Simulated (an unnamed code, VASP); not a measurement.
# Cross-check of GeN between VASP and the unnamed code

One calculation is typed for both programs; each brings its own data sets. How far apart do they land? The cell is generated by rule, not measured, and may not be a known phase. The cell is taken from a series of runs on this material, whose earlier steps may have relaxed, scaled, displaced or heated it; both programs get it as it stands. Other levels of theory on this material are compared in a session of their own.

Calculated with the unnamed code; plane waves, with VASP 6.6.1 beside it; PBEsol.

The structure was built from a prototype and need not be the compound's stable phase.

### 1. Set-up

Symmetry: F-43m, No. 216, cubic system. The conventional cell has a = 4.727 Å, b = 4.727 Å, c = 4.727 Å, α = 90.00°, β = 90.00°, γ = 90.00°. Ge has 4 N at 2.05 Å nearest. Nearest to N lie 4 Ge at 2.05 Å. Farther neighbours and most contacts between anions are not listed.

### 2. VASP: zone-centre phonons, PBEsol

Second derivatives magnify differences that forces hide, and they need a tight electronic threshold.

Lines of VASP's logs that name or quote its potential files are left out.

Input file INCAR:

```
SYSTEM = GeN
PREC = Accurate
ENCUT = 600
EDIFF = 1E-08
NELM = 120
ISMEAR = 1
SIGMA = 0.15
LREAL = .FALSE.
ALGO = Normal
GGA = PS
NBANDS = 15
LORBIT = 11
LWAVE = .FALSE.
LCHARG = .FALSE.
ISIF = 2
IBRION = 8
LASPH = .TRUE.
GGA_COMPAT = .FALSE.
KPAR = 2
```

Input file POSCAR:

```
GeN
1.0
    0.0000000000      2.3633615589      2.3633615589
    2.3633615589      0.0000000000      2.3633615589
    2.3633615589      2.3633615589      0.0000000000
Ge N
1 1
Direct
    0.0000000000      0.0000000000      0.0000000000
    0.7500000000      0.7500000000      0.7500000000
```

Input file KPOINTS:

```
Automatic mesh
0
Gamma
16 16 16
0 0 0
```

PAW data sets: Ge_d and N (PBE family, release 64).

Command:

```bash
mpirun -np 2 vasp_std
```

Numbers of over 12 decimals in the logs are rounded to 6 here.

What it wrote:

```text
[banner, memory and clock lines left out]
running    2 mpi-ranks, on    1 nodes
 distrk:  each k-point on    1 cores,    2 groups
 distr:  one band on    1 cores,    1 groups

 POSCAR found type information on POSCAR GeN
 POSCAR found :  2 types and       2 ions
|                                                                             |
|               ----> ADVICE to this user running VASP <----                  |
|                                                                             |
|     You enforced a specific xc type in the INCAR file but a different       |
|     [... a line on the potential file left out ...]
|     I HOPE YOU KNOW WHAT YOU ARE DOING!                                     |
|                                                                             |

 LDA part: xc-table for (Slater+PW92), standard interpolation
 POSCAR, INCAR and KPOINTS ok, starting setup
 FFT: planning ... GRIDC
 FFT: planning ... GRID_SOFT
 FFT: planning ... GRID
 WAVECAR not read
 entering main loop
       N       E                     dE             d eps       ncg     rms          rms(c)
DAV:   1     0.119305172925E+03    0.11931E+03   -0.10515E+04  4730   0.343E+03
DAV:   2    -0.515990264280E+00   -0.11982E+03   -0.11402E+03  4875   0.562E+02
DAV:   3    -0.135866391295E+02   -0.13071E+02   -0.12923E+02  4889   0.115E+02
DAV:   4    -0.138707358238E+02   -0.28410E+00   -0.28332E+00  5470   0.188E+01
DAV:   5    -0.138742188140E+02   -0.34830E-02   -0.34829E-02  5281   0.229E+00    0.682E+00
DAV:   6    -0.126235060920E+02    0.12507E+01   -0.57216E+00  6577   0.262E+01    0.304E+00
DAV:   7    -0.125741107963E+02    0.49395E-01   -0.29124E-01  4935   0.520E+00    0.154E+00
DAV:   8    -0.125598923801E+02    0.14218E-01   -0.57510E-02  5659   0.251E+00    0.409E-01
DAV:   9    -0.125580723461E+02    0.18200E-02   -0.65856E-03  6749   0.107E+00    0.139E-01
DAV:  10    -0.125581511765E+02   -0.78830E-04   -0.44107E-04  5484   0.290E-01    0.386E-02
DAV:  11    -0.125581390179E+02    0.12159E-04   -0.23738E-05  5834   0.111E-01    0.627E-03
DAV:  12    -0.125581396907E+02   -0.67273E-06   -0.42000E-06  6875   0.402E-02    0.236E-03
DAV:  13    -0.125581395717E+02    0.11897E-06   -0.42420E-07  6376   0.128E-02    0.114E-03
DAV:  14    -0.125581395144E+02    0.57331E-07   -0.11065E-08  4156   0.112E-03    0.353E-04
DAV:  15    -0.125581395093E+02    0.50663E-08   -0.76547E-10  3141   0.347E-04
   1 F= -.12558140E+02 E0= -.12557377E+02  d E =-.228623E-02
 Linear response reoptimize wavefunctions to high precision
DAV:   1    -0.125581395111E+02   -0.18031E-08   -0.39595E-10  3351   0.222E-04
DAV:   2    -0.125581395111E+02   -0.12733E-10   -0.56671E-11  2784   0.103E-04
 Linear response DOF=           2
 Linear response progress:
  Degree of freedom:   1/  2
       N       E                     dE             d eps       ncg     rms          rms(c)
RMM:   1    -0.182163374722E+00   -0.18216E+00    0.78868E+00 21731   0.591E+01
RMM:   2    -0.187807849429E+00   -0.56445E-02   -0.88340E-03 33346   0.937E-01    0.571E-02
RMM:   3    -0.187777571224E+00    0.30278E-04   -0.34339E-04 34006   0.196E-01    0.337E-02
RMM:   4    -0.187612654298E+00    0.16492E-03   -0.82220E-06 35941   0.502E-02    0.621E-03
RMM:   5    -0.187564712910E+00    0.47941E-04   -0.21718E-06 36624   0.114E-02    0.897E-04
RMM:   6    -0.187559738248E+00    0.49747E-05   -0.44053E-06 37822   0.338E-03    0.355E-04
RMM:   7    -0.187560095710E+00   -0.35746E-06   -0.12852E-06 36980   0.128E-03    0.288E-05
RMM:   8    -0.187559739527E+00    0.35618E-06   -0.78400E-09 38198   0.618E-04    0.215E-05
RMM:   9    -0.187559794820E+00   -0.55293E-07    0.50000E-08 38875   0.328E-04    0.126E-05
RMM:  10    -0.187559862434E+00   -0.67614E-07   -0.10864E-07 39864   0.199E-04    0.733E-06
RMM:  11    -0.187559938795E+00   -0.76362E-07   -0.12146E-07 39134   0.132E-04    0.125E-06
RMM:  12    -0.187559960324E+00   -0.21529E-07   -0.10645E-07 37323   0.903E-05    0.494E-07
RMM:  13    -0.187559977317E+00   -0.16993E-07   -0.99992E-08 36010   0.654E-05    0.197E-07
RMM:  14    -0.187559975047E+00    0.22699E-08   -0.73371E-08 22621   0.488E-05    0.687E-07
 first order change of Fermi-energy  -0.25846E-03
 force on displaced ion       1 direction 1 :  -4.930  -0.000  -0.000
 Linear response progress:
  Degree of freedom:   2/  2
       N       E                     dE             d eps       ncg     rms          rms(c)
RMM:   1    -0.226939436457E+00   -0.22694E+00    0.13376E-01 35050   0.319E+00
RMM:   2    -0.222652992922E+00    0.42864E-02   -0.80069E-03 31800   0.814E-01    0.121E-01
RMM:   3    -0.223587305771E+00   -0.93431E-03   -0.48355E-04 33238   0.193E-01    0.600E-02
RMM:   4    -0.224534161787E+00   -0.94686E-03   -0.15802E-04 32077   0.990E-02    0.183E-02
RMM:   5    -0.224548078483E+00   -0.13917E-04   -0.96539E-06 35265   0.259E-02    0.159E-03
RMM:   6    -0.224546242701E+00    0.18358E-05   -0.20062E-07 34609   0.324E-03    0.823E-04
RMM:   7    -0.224546367711E+00   -0.12501E-06   -0.32414E-09 35755   0.103E-03    0.156E-04
RMM:   8    -0.224546884179E+00   -0.51647E-06    0.13934E-09 34813   0.190E-04    0.430E-05
RMM:   9    -0.224546838748E+00    0.45431E-07   -0.38811E-10 34565   0.684E-05    0.122E-05
RMM:  10    -0.224546778181E+00    0.60567E-07   -0.42606E-09 36076   0.285E-05    0.449E-06
RMM:  11    -0.224546771138E+00    0.70432E-08   -0.36049E-10 34531   0.181E-05    0.407E-07
 first order change of Fermi-energy   0.41042E-03
 force on displaced ion       2 direction 1 :  -4.895   0.000   0.000
 Linear response finished
```

Hardware: 2 MPI ranks of Intel Xeon 6975P-C (Granite Rapids), shared host.

From OUTCAR (step 2):

```text
ion  position               nearest neighbor table
   1  0.000  0.000  0.000-   2 2.05   2 2.05   2 2.05   2 2.05
   2  0.750  0.750  0.750-   1 2.05   1 2.05   1 2.05   1 2.05

  LATTYP: Found a face centered cubic cell.
 ALAT       =     4.7267231178

 Subroutine GETGRP returns: Found 24 space group operations
 (whereof 24 operations were pure point group operations)

The static configuration has the point symmetry T_d .

 Found    145 irreducible k-points:

   k-points           NKPTS =    145   k-points in BZ     NKDIM =    145   number of bands    NBANDS=     15

   dimension x,y,z NGX =    28 NGY =   28 NGZ =   28
   dimension x,y,z NGXF=    56 NGYF=   56 NGZF=   56

   ENCUT  =  600.0 eV  44.10 Ry    6.64 a.u.   6.68  6.68  6.68*2*pi/ulx,y,z

   NELECT =      19.0000    total number of electrons

 k-points in reciprocal lattice and weights: Automatic mesh
   0.00000000  0.00000000  0.00000000       0.000
   0.06250000  0.00000000  0.00000000       0.002
   0.12500000  0.00000000  0.00000000       0.002
   0.18750000  0.00000000  0.00000000       0.002
   0.25000000  0.00000000  0.00000000       0.002
   0.31250000  0.00000000  0.00000000       0.002
   0.37500000  0.00000000  0.00000000       0.002
   0.43750000  0.00000000  0.00000000       0.002
   0.50000000  0.00000000  0.00000000       0.001
[...]
-0.31250000  0.50000000  0.18750000       0.003
  -0.25000000  0.50000000  0.25000000       0.001

 average (electrostatic) potential at core
       1 -72.9614       2 -63.0636

  Total       -0.0207181     -0.0207181     -0.0207181     -0.0000000      0.0000000      0.0000000
  in kB       -1.2573034     -1.2573034     -1.2573034     -0.0000000      0.0000000      0.0000000
  external PRESSURE =      -1.2573034 kB  Pullay stress =       0.0000000 kB

  energy-cutoff  :      600.00
  volume of cell :       26.40
      direct lattice vectors                 reciprocal lattice vectors
     0.000000000  2.363361559  2.363361559    -0.211563059  0.211563059  0.211563059
     2.363361559  0.000000000  2.363361559     0.211563059 -0.211563059  0.211563059
     2.363361559  2.363361559  0.000000000     0.211563059  0.211563059 -0.211563059

 POSITION                                       TOTAL-FORCE (eV/Angst)
 -----------------------------------------------------------------------------------
      0.00000      0.00000      0.00000        -0.000000      0.000000      0.000000
      3.54504      3.54504      3.54504         0.000000     -0.000000     -0.000000
 -----------------------------------------------------------------------------------
    total drift:                                0.000001      0.000001      0.000001

 Eigenvectors and eigenvalues of the dynamical matrix
 ----------------------------------------------------

   1 f  =   10.101470 THz    63.469410 2PiTHz  336.948782 cm-1    41.776306 meV
             X         Y         Z           dx          dy          dz
      0.000000  0.000000  0.000000    -0.347525    0.204556   -0.000000
      3.545042  3.545042  3.545042     0.788615   -0.464186    0.000000

   2 f  =   10.101470 THz    63.469410 2PiTHz  336.948782 cm-1    41.776306 meV
             X         Y         Z           dx          dy          dz
      0.000000  0.000000  0.000000    -0.204556   -0.347525    0.000000
      3.545042  3.545042  3.545042     0.464186    0.788615   -0.000000

   3 f  =   10.101470 THz    63.469410 2PiTHz  336.948782 cm-1    41.776306 meV
             X         Y         Z           dx          dy          dz
      0.000000  0.000000  0.000000     0.000000    0.000000   -0.403258
      3.545042  3.545042  3.545042     0.000000    0.000000    0.915086

   4 f/i=    0.013196 THz     0.082911 2PiTHz    0.440163 cm-1     0.054573 meV
             X         Y         Z           dx          dy          dz
      0.000000  0.000000  0.000000     0.110757   -0.683809    0.597931
      3.545042  3.545042  3.545042     0.048808   -0.301339    0.263495

   5 f/i=    0.013196 THz     0.082911 2PiTHz    0.440163 cm-1     0.054573 meV
             X         Y         Z           dx          dy          dz
      0.000000  0.000000  0.000000     0.907760    0.061447   -0.097875
      3.545042  3.545042  3.545042     0.400029    0.027078   -0.043131

   6 f/i=    0.013196 THz     0.082911 2PiTHz    0.440163 cm-1     0.054573 meV
             X         Y         Z           dx          dy          dz
      0.000000  0.000000  0.000000     0.032988    0.604990    0.685771
      3.545042  3.545042  3.545042     0.014537    0.266605    0.302204

 ELASTIC MODULI CONTR FROM IONIC RELAXATION (kBar)
 Direction    XX          YY          ZZ          XY          YZ          ZX
 --------------------------------------------------------------------------------
 XX          -0.0000     -0.0000     -0.0000     -0.0000     -0.0000      0.0000
 YY          -0.0000     -0.0000     -0.0000     -0.0000     -0.0000     -0.0000
 ZZ          -0.0000     -0.0000     -0.0000     -0.0000     -0.0000      0.0000
 XY          -0.0000     -0.0000     -0.0000  -1099.2989      0.0000      0.0000
 YZ          -0.0000     -0.0000     -0.0000      0.0000  -1099.2989      0.0000
 ZX           0.0000     -0.0000      0.0000      0.0000      0.0000  -1099.2989
 --------------------------------------------------------------------------------
```

### 3. The unnamed code: zone-centre phonons, PBEsol

The unnamed code runs on its default PAW (the set named soft_2) files.

The same cell, functional, mesh and smearing now go to the unnamed code, which takes its cutoff from its data sets.

Input file input.yaml:

```yaml
crystal:
  lattice:
    - [0.0, 2.3633615589, 2.3633615589]
    - [2.3633615589, 0.0, 2.3633615589]
    - [2.3633615589, 2.3633615589, 0.0]
  atoms:
    - { symbol: Ge, position: [0.0, 0.0, 0.0] }
    - { symbol: "N", position: [0.75, 0.75, 0.75] }
kpoints:
  mp_grid: { grid: [16, 16, 16] }
hamiltonian:
  xc: pbesol
scf:
  occupations: { method: methfessel_paxton, width: 0.15 }
output:
  eigenvalues: true
phonons:
  method: dfpt
```

Command:

```bash
dft run input.yaml --threads 4 --pin off --max-ram 7168MiB --backend cpu --events-out ev --progress --plain --runs-dir out
```

What it wrote:

```text
zone centre: on kpoints.mp_grid the ground state, and the responses unless they are solved on pairs of k-points, stand on 349 of the mesh's 4096 k-points, reduced under 8 symmetry operations, with k and −k counted as one. Each operation leaves every solved displacement unchanged or reverses it
Engine: dft, aarch64-unknown-linux-gnu
Pseudopotentials: kind: paw
Pseudopotential: Ge, paw, valence charge 14, recommended cutoff 420 eV (normal), Ge.paw
Pseudopotential: N, paw, valence charge 5, recommended cutoff 420 eV (normal), N.paw
Functional definition: PBEsol
  exchange = pbesol_x
  correlation = pbesol_c
Crystal: 2 atoms, lattice volume = 26.401 Å³
Basis set: ecut = 420 eV, 531 PW (Γ), exchange–correlation on 48×48×48 points (8 copies of the dense FFT grid, shifted against one another)
Bands: 14, of which v1, the nominal top of the filled ones, is band 10 counted from 1 (9 counted from 0)
Symmetry: 24 space group operations
k-points: 349 of 4096 (irreducible under 8 space group operations, time reversal used)
Non-local potential: Ge, projectors of the file, l = 0: 2, l = 1: 2, l = 2: 3, l = 3: 1
Non-local potential: N, projectors of the file, l = 0: 2, l = 1: 2, l = 2: 1
PAW form: soft (Blöchl's): semilocal exchange-correlation on the pseudo side does not see the compensation charge
PAW frozen core: Ge, regenerated for the run's functional, and the local potential with it (the file was generated under x = pbe(κ = 0.804, μ = 0.219515), c = pbe(β = 0.066725))
PAW frozen core: N, regenerated for the run's functional, and the local potential with it (the file was generated under x = pbe(κ = 0.804, μ = 0.219515), c = pbe(β = 0.066725))
PAW one-centre angular grid: Ge, 590 points (default); XC on 64 Gauss nodes
PAW one-centre angular grid: N, 110 points (default); XC on 64 Gauss nodes
Initial density: superposition of atomic densities (neutral atoms: chi_scale 0, normalization atom), corrected by the library's trained network
Initial wavefunctions: pseudopotential atomic-orbital guess
Functional: x = pbesol(κ = 0.804, μ = 0.123457), c = pbesol(β = 0.046)
SCF iter   1: F=—  HF=-4631.018015 eV  |F-HF|=—  |Δ(HF+E_count)|=         —  Δρ=2.17e-2  dr2=1.54e-1  ethr=1.77e-3  ⟨swp⟩=5.0  Hψ=25503  notcnv=0
preconditioner: auto → none  [metal: Δε(μ)=0.003 eV  Ē_g=22.677 eV  σ=0.150 eV  W_gap=0.01  n_scr=8 (ndim 8)  ℏωp=31.5 eV  f_vac=0.006  D(μ)=1.65/eV (n_scr^D=14)  sad-step TF]
SCF iter   2: F=—  HF=-4630.998600 eV  |F-HF|=—  |Δ(HF+E_count)|=   1.94e-2  S|Δr|=    0.00e0  Δρ=1.47e-2  dr2=7.56e-2  ethr=8.11e-4  ⟨swp⟩=1.0  Hψ=7678  notcnv=0
SCF iter   3: F=—  HF=-4630.981432 eV  |F-HF|=—  |Δ(HF+E_count)|=   1.72e-2  S|Δr|=    0.00e0  Δρ=1.69e-3  dr2=3.78e-4  ethr=3.98e-4  ⟨swp⟩=2.2  Hψ=7008  notcnv=0
SCF iter   4: F=—  HF=-4630.980953 eV  |F-HF|=—  |Δ(HF+E_count)|=   4.79e-4  S|Δr|=    0.00e0  Δρ=5.96e-4  dr2=4.33e-5  ethr=1.99e-6  ⟨swp⟩=2.0  Hψ=8186  notcnv=0
SCF iter   5: F=—  HF=-4630.980944 eV  |F-HF|=—  |Δ(HF+E_count)|=   9.04e-6  S|Δr|=    0.00e0  Δρ=9.20e-5  dr2=8.26e-7  ethr=2.28e-7  ⟨swp⟩=2.0  Hψ=8020  notcnv=0
SCF iter   6: F=—  HF=-4630.980944 eV  |F-HF|=—  |Δ(HF+E_count)|=   6.27e-7  S|Δr|=    0.00e0  Δρ=1.60e-5  dr2=2.31e-8  ethr=4.35e-9  ⟨swp⟩=2.7  Hψ=6971  notcnv=0  defer=11
SCF iter   7: F=—  HF=-4630.980944 eV  |F-HF|=—  |Δ(HF+E_count)|=   3.00e-8  S|Δr|=    0.00e0  Δρ=1.10e-6  dr2=1.51e-10  ethr=1.22e-10  ⟨swp⟩=2.1  Hψ=6058  notcnv=0  defer=11
SCF iter   8: F=-4630.980944 eV  HF=-4630.980944 eV  |F-HF|=1.82e-12  |Δ(HF+E_count)|=  1.86e-10  S|Δr|=    0.00e0  Δρ=4.55e-8  dr2=2.11e-13  ethr=1.00e-12  ⟨swp⟩=5.6  Hψ=18745  notcnv=0
SCF 1 converged in 8 iterations: F = -4630.980944 eV  dr2 = 2.11e-13
  greatest PAW one-centre occupation: 0.999 electrons in one spin orbital (limit 2), on the Ge atom at site 0 (counted from 0), in its partial waves of l = 2
DFPT response loops at Γ: preconditioner auto → Kerker (q_TF=auto, 2.583 Å⁻¹) (partly filled bands, converged f_vac=0.002); β = 1.00, the filter's whole step (`scf.mixing.beta` (0.50) is not read by the response loops under this deck's `scf.mixing.preconditioner`; to damp them name `kerker` or `kerker_dos`, under which they read `scf.mixing.beta`, and type it under 1.00, their step now; both keys bind the ground state too); Broyden in place of MSR1
SCF converged after 8 iterations
Stability not checked: this state was not tested for a lower state beside it, because cold or Methfessel-Paxton smearing, or corrected tetrahedra, fill the levels in a way that the test cannot read (fill_not_monotonic; see scf.lower_state_search)
Free energy (F): -4630.980944 eV
Harris-Foulkes:  -4630.980944 eV  (|F-HF|=1.82e-12)
Internal energy: -4630.978694 eV  (E = F + TS)
E sigma→0 (E₀):  -4630.980382 eV
Entropy (-TS):   -0.002250 eV (-1.125 meV/atom)
Fermi energy:    11.446550 eV
--- Per-component energies (eV) ---
  E_band       = -120.913730
  E_kinetic    = 238.462865
  E_local      = -2421.545258  (includes V_loc(G=0)·N_el)
  E_nonlocal   = 467.123596
  E_hartree    = 1033.117114
  E_xc         = -133.779201
  E_vxc        = -139.822162  (∫ρ·V_xc dr)
  E_paw        = -2100.885192  (= ΣΔE_a)
  E_vpaw       = -331.367473  (= ΣTr[D̂ρ^β])
  E_aug_tail   = 0.000466  (compensation charges beyond the density's cutoff)
  E_ewald      = -1714.419118
  E_core_change = 0.946035  (= ΣΔE_core)
  E_smearing   = -0.002250  (= −TS)
  E_closure    = 0.000000  (closes the sum)
  Σ components = -4630.980944   (vs F -4630.980944, Δ=0.00e0)
--- Band table (eV; the first three rows and the last of 349) ---
  k-point 0: bands = [... 6 lower, 7.5069, 7.5462, 7.5462, 7.5462, 15.3372, 15.3372, 15.3372, 21.4200]
  k-point 1: bands = [... 6 lower, 6.5351, 7.5054, 7.5054, 8.4097, 15.1774, 15.4024, 15.4024, 21.7712]
  k-point 2: bands = [... 6 lower, 5.4714, 7.3933, 7.3933, 9.1378, 14.8622, 15.5707, 15.5707, 22.4516]
  k-point 348: bands = [... 6 lower, 1.0657, 4.2599, 4.3679, 13.2416, 13.4685, 15.5869, 18.0852, 19.6318]
--- Phonons (Γ-DFPT): 2 representative perturbations + reference, on 349 of 4096 k-points (Σ response iterations 7) ---
  k mesh reduced under 8 symmetry operations, with k and −k counted as one. Each operation leaves every solved displacement unchanged or reverses it
  ASR residual: 6.463e-6 → 0.000e0 eV/Å²; symmetrization residual: 8.899e-7 eV/Å²
  ASR residual per site (eV/Å²): 6.46e-6 2.78e-6
  Γ frequencies (cm⁻¹): 0.00 0.00 0.00 339.78 339.78 339.78
  non-analytic LO–TO correction: not included (Born effective charges unavailable; polar crystals: no LO–TO splitting at Γ)
```

Wall time 11 s (4 threads of Arm Neoverse V1, shared host).

The column dr2 measures how far the density is from self-consistency, as an energy; F and HF (Harris–Foulkes) agree once it is small.

### 4. Side by side

Known differences besides the potentials themselves: the cutoff is 420 eV in the unnamed code and 600 eV in VASP; the unnamed code makes its cores anew for this functional, VASP keeps those of its PBE data sets. Total energies have different zeros and are not compared.

Compared:

```tsv
quantity	unnamed code	VASP	difference
optical mode 1 to 3 (cm⁻¹)	339.8	336.9	+0.84 %
```

Modes are paired by rising frequency, not by their patterns, so a pair may set unlike modes beside each other; they are those without the splitting of longitudinal modes.

### 5. What came out

```json
{
 "r.m.s. difference of the optical zone-centre modes, each program's sorted by frequency (zone-centre phonons, PBEsol)": "2.8 cm⁻¹",
 "difference in optical mode 1 to 3 (zone-centre phonons, PBEsol)": "+0.8 %"
}
```

**Reading.** The r.m.s. difference of the optical zone-centre modes, each program's sorted by frequency is 2.8 cm⁻¹ (zone-centre phonons, PBEsol). Among the rows given in per cent, the largest difference of the zone-centre phonons, PBEsol pair is in optical mode 1 to 3, +0.8 %. 3 further pairs of this series are not shown here. How closely two codes agree says nothing of how well the functional describes the real material.

[Lines on the potential files, build, host, timing and source positions are cut from VASP's logs without a mark.]

[Logs are printed without paths, hosts, clocks, repeated set-up lines and the standing remarks that a program may print on its own settings, such as how far it seeks lower states.]

[Hosts, paths, dates, database ids (printed as entryN), source tags and the programs' standing remarks are cut or masked in the printed files.]

[VASP runs that did not converge can be left out without a line of their own.]
